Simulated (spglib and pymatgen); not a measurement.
## Cs2CdBr4: one structure

Space group Pnma (No. 62); a = 10.3563 Å, b = 7.9681 Å, c = 14.1678 Å, α = β = γ = 90.00°

| atom | site | symmetry | x | y | z |
|---|---|---|---|---|---|
| Cs | 4c | .m. | 0.1183 | 0.2500 | 0.5784 |
| Cs | 4c | .m. | 0.4817 | 0.2500 | 0.3267 |
| Cd | 4c | .m. | 0.2219 | 0.2500 | 0.9246 |
| Br | 4c | .m. | 0.0273 | 0.7500 | 0.0913 |
| Br | 4c | .m. | 0.3193 | 0.2500 | 0.0957 |
| Br | 8d | 1 | 0.1741 | 0.0131 | 0.3468 |

### Question
Compute the powder pattern for Cu Kα radiation (λ = 1.54184 Å).

### Answer
Simulated powder pattern, Cu Kα, λ = 1.54184 Å (kinematic, ideal powder, no thermal factors, no anomalous dispersion; the 30 strongest lines at most, above 1 %, up to 2θ = 90°):

```csv
2θ (°),d (Å),I/Imax (%),hkl
15.15,5.847,26,(102)
15.36,5.768,24,(111)
21.88,4.063,98,(013)
22.31,3.984,100,(020)
25.14,3.542,73,(004)
25.53,3.489,27,(203)
25.65,3.473,34,(022)
26.58,3.354,79,(301)
27.08,3.292,61,(122)
28.77,3.103,21,(302)
28.88,3.091,92,(311)
28.90,3.089,26,(114)
28.97,3.082,81,(221)
30.60,2.921,56,(123)
31.01,2.884,27,(222)
32.12,2.787,53,(303)
33.57,2.670,40,(015)
34.16,2.625,51,(223)
36.34,2.472,21,(304)
38.90,2.315,24,(033)
43.06,2.101,33,(324)
43.46,2.082,31,(331)
44.61,2.031,36,(026)
45.54,1.992,50,(040)
48.12,1.891,26,(226)
50.05,1.822,24,(521)
51.36,1.779,22,(522)
52.45,1.745,37,(514)+(406)
53.50,1.713,30,(341)+(523)
62.63,1.483,24,(534)
```

The structure is the DFT-relaxed one (GGA, GGA+U or r2SCAN) of Materials Project entry mp-1192554. Worked out with spglib and pymatgen to 0.01 Å.
